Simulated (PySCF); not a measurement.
Gas-phase reaction: Si2O2 + 4 C4H8 (cis-2-butene) = 2 vinylsilane + 2 H2O + 4 C3H4 (allene)

Method: PySCF energies plus ideal-gas RRHO corrections (1 bar). S°(298 K) at PBE0/def2-TZVP differs from the NASA 1993 table for C4H8 (cis-2-butene) (-6 J/mol/K); whether the harmonic model or the table's entry is off was not settled. † marks an energy on the PBE0/def2-TZVP geometry and frequencies; other levels use their own. MP2 freezes the core. 6-31G* has spherical d functions here. All species are closed-shell singlets. B3LYP is the form with VWN-RPA correlation. Si2O2: computed as isolated molecules; such fragments, hydroxides, amides, oligomers or adducts are transient or little studied in the gas. MP2 isn't extrapolated to the basis-set limit; its ΔH°(298 K) is 963.6 kJ in def2-SVP and 942.8 kJ in def2-TZVPP. The harmonic model lacks anharmonicity and excited electronic states, which grow with temperature; levels with a mode under 35 cm⁻¹ are left out. Internal rotation in C4H8 (cis-2-butene), vinylsilane is treated as a harmonic vibration of one conformer, which makes the entropy rough.

```json
[
 {"level": "B3LYP/6-31G*", "ΔE electronic, kJ": "1054", "ΔH°(298 K), kJ": "956", "ΔS°(298 K), J/K": "466", "ΔG°(800 K), kJ": "571"},
 {"level": "M06-2X/def2-TZVP†", "ΔE electronic, kJ": "1027", "ΔH°(298 K), kJ": "932", "ΔS°(298 K), J/K": "467", "ΔG°(800 K), kJ": "547"},
 {"level": "MP2/def2-TZVPP†", "ΔE electronic, kJ": "1038", "ΔH°(298 K), kJ": "943", "ΔS°(298 K), J/K": "467", "ΔG°(800 K), kJ": "558"},
 {"level": "PBE0/def2-QZVP†", "ΔE electronic, kJ": "1006", "ΔH°(298 K), kJ": "911", "ΔS°(298 K), J/K": "467", "ΔG°(800 K), kJ": "526"},
 {"level": "PBE0/def2-SVP†", "ΔE electronic, kJ": "1055", "ΔH°(298 K), kJ": "960", "ΔS°(298 K), J/K": "467", "ΔG°(800 K), kJ": "575"},
 {"level": "ωB97M-V/def2-TZVP†", "ΔE electronic, kJ": "1027", "ΔH°(298 K), kJ": "932", "ΔS°(298 K), J/K": "467", "ΔG°(800 K), kJ": "547"},
 {"level": "ωB97X-V/def2-TZVP†", "ΔE electronic, kJ": "1039", "ΔH°(298 K), kJ": "944", "ΔS°(298 K), J/K": "467", "ΔG°(800 K), kJ": "559"}
]
```
ΔH° is lowest at PBE0/def2-QZVP† and highest at PBE0/def2-SVP†. No reference value is set beside these.
